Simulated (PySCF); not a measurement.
Gas-phase reaction: 2 HCHO (formaldehyde) + 4 CO ⇌ C₃H₄ (allene) + 3 CO₂

Energies from PySCF (xtb for GFN2), thermal terms from the rigid-rotor harmonic-oscillator model, ideal gas at 1 bar. The comparison is the NASA 1993 polynomial table, which mixes measured and estimated data. † marks an energy on the PBE0/def2-TZVP geometry and frequencies; other levels use their own. MP2 and CCSD(T) freeze the core. 6-31G* has spherical d functions here. All species are closed-shell singlets. B3LYP is the form with VWN-RPA correlation. MP2 isn't extrapolated to the basis-set limit. CCSD(T) isn't extrapolated to the basis-set limit.

```csv
level,"ΔH°(298 K), kJ"
table,-330.3
B3LYP/6-31G*,?
BLYP/def2-TZVP†,-393.3
CCSD(T)/def2-TZVPP†,?
GFN2-xTB,?
M06-2X/def2-TZVP†,-350.9
MP2/def2-TZVPP†,?
PBE/def2-TZVP†,-495.9
PBE0/def2-TZVP,-463.6
r2SCAN/def2-TZVP†,-486.7
ωB97M-V/def2-TZVP†,-333.0
```

What belongs in the gaps?


- B3LYP/6-31G*, ΔH°(298 K), kJ: -400.5
- CCSD(T)/def2-TZVPP†, ΔH°(298 K), kJ: -301.6
- GFN2-xTB, ΔH°(298 K), kJ: -1178.6
- MP2/def2-TZVPP†, ΔH°(298 K), kJ: -370.3
